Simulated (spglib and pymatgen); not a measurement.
**MgAl₃ structure problem**

Space group I4/mmm (No. 139); a = 4.091 Å, b = 4.091 Å, c = 8.241 Å, α = 90.00°, β = 90.00°, γ = 90.00°

```
atom  site  symmetry       x       y       z
----  ----  --------  ------  ------  ------
Mg      2a     4/mmm  0.0000  0.0000  0.0000
Al      2b     4/mmm  0.0000  0.0000  0.5000
Al      4d      -4m2  0.0000  0.5000  0.2500
```

**Question.** List the spots of the zero-order Laue zone for the beam along [1 -1 0].

**Answer.** one of each Friedel pair, out to 0.97 1/Å (kinematic intensities, thin crystal, no double diffraction; above 0.5 % of the strongest):

| hkl | g (1/Å) | d (Å) | I (%) |
|---|---|---|---|
| 112 | 0.422 | 2.368 | 100 |
| 1 1 -2 | 0.422 | 2.368 | 100 |
| 004 | 0.485 | 2.060 | 71 |
| 220 | 0.691 | 1.446 | 28 |
| 116 | 0.806 | 1.241 | 19 |
| 1 1 -6 | 0.806 | 1.241 | 19 |
| 224 | 0.845 | 1.184 | 17 |
| 2 2 -4 | 0.845 | 1.184 | 17 |
| 008 | 0.971 | 1.030 | 12 |

The structure is the DFT-relaxed one (GGA, GGA+U or r2SCAN) of Materials Project entry mp-1038916. Worked out with spglib and pymatgen to 0.01 Å.
